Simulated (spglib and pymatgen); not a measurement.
# Sm2Zr2O7 in Fd-3m

```cif
data_O56Sm16Zr16
_chemical_formula_sum 'Sm16 Zr16 O56'
_space_group_name_H-M_alt 'Fd-3m :1'
_space_group_IT_number 227
_space_group_name_Hall 'F 4d 2 3 -1d'
_cell_length_a 10.62321
_cell_length_b 10.62321
_cell_length_c 10.62321
_cell_angle_alpha 90.000
_cell_angle_beta 90.000
_cell_angle_gamma 90.000
loop_
_atom_site_label
_atom_site_type_symbol
_atom_site_symmetry_multiplicity
_atom_site_Wyckoff_symbol
_atom_site_fract_x
_atom_site_fract_y
_atom_site_fract_z
_atom_site_occupancy
Sm1 Sm 16 c 0.12500 0.12500 0.12500 1
Zr1 Zr 16 d 0.62500 0.62500 0.62500 1
O1 O 8 a 0.00000 0.00000 0.00000 1
O2 O 48 f 0.00000 0.00000 0.28827 1
```

Problem. How many optical modes are there at Γ, of which symmetry, and which show in IR and Raman spectra?

Solution. Point group m-3m, 22 atoms in the primitive cell, 66 modes. Γ = A1g + Eg + 2T1g + 4T2g + 3A2u + 3Eu + 8T1u + 4T2u. Acoustic: T1u. IR active: 7T1u. Raman active: A1g + Eg + 4T2g. Silent: 2T1g + 3A2u + 3Eu + 4T2u. (Labels as in phonopy's character tables, standard setting.)

The structure is the DFT-relaxed one (GGA, GGA+U or r2SCAN) of Materials Project entry mp-4408. Worked out with spglib and pymatgen to 0.01 Å.
